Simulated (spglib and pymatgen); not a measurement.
A powder of Tb(CrGe)6 is hexagonal.

Simulated powder pattern, Cu Kα, λ = 1.54184 Å (kinematic, ideal powder, no thermal factors, no anomalous dispersion; the 18 strongest lines at most, above 1 %, up to 2θ = 90°):

| 2θ (°) | I/Imax (%) |
|---|---|
| 22.73 | 9.3 |
| 32.25 | 12 |
| 35.08 | 76 |
| 38.26 | 44 |
| 40.73 | 46 |
| 41.43 | 100 |
| 43.47 | 24 |
| 46.43 | 35 |
| 48.30 | 10 |
| 48.39 | 22 |
| 52.87 | 18 |
| 57.04 | 9.0 |
| 62.92 | 14 |
| 65.04 | 18 |
| 67.26 | 23 |
| 74.12 | 27 |
| 78.39 | 27 |
| 86.63 | 8.4 |

Q: Index the lines and give the lattice centring and cell parameters.

A: Centring P, a = b = 5.1166 Å, c = 8.3272 Å, α = β = 90.00°, γ = 120.00°. Lines: 22.73° (1 0 -1 1), 32.25° (0003), 35.08° (1 1 -2 0), 38.26° (1 0 -1 3), 40.73° (2 0 -2 0), 41.43° (1 1 -2 2), 43.47° (0004), 46.43° (2 0 -2 2), 48.30° (1 0 -1 4), 48.39° (1 1 -2 3), 52.87° (2 0 -2 3), 57.04° (1 1 -2 4), 62.92° (3 0 -3 0), 65.04° (2 1 -3 3), 67.26° (3 0 -3 2), 74.12° (2 2 -4 0), 78.39° (1 1 -2 6), 86.63° (3 1 -4 3). The structure behind the pattern has space group P6/mmm (No. 191); the lines alone need not fix it.

Coordinates from mp-1105082 of the Materials Project (computed, not measured). (spglib and pymatgen; tolerance 0.01 Å.)
